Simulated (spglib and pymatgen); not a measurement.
Space group I4/mmm (No. 139); a = b = 3.6734 Å, c = 13.6554 Å, α = β = γ = 90.00°

```json
[
 {"atom": "K", "site": "2a", "symmetry": "4/mmm", "x": "0.0000", "y": "0.0000", "z": "0.0000"},
 {"atom": "Co", "site": "4d", "symmetry": "-4m2", "x": "0.0000", "y": "0.5000", "z": "0.2500"},
 {"atom": "S", "site": "4e", "symmetry": "4mm", "x": "0.0000", "y": "0.0000", "z": "0.3547"}
]
```

**Question.** Do the factor-group analysis of the Γ-point phonons.

**Answer.** Point group 4/mmm, 5 atoms in the primitive cell, 15 modes. Γ = A1g + B1g + 2Eg + 3A2u + 3Eu. Acoustic: A2u + Eu. IR active: 2A2u + 2Eu. Raman active: A1g + B1g + 2Eg. Silent: none. (Labels as in phonopy's character tables, standard setting.)

Coordinates from mp-12079 of the Materials Project (computed, not measured). (spglib and pymatgen; tolerance 0.01 Å.)
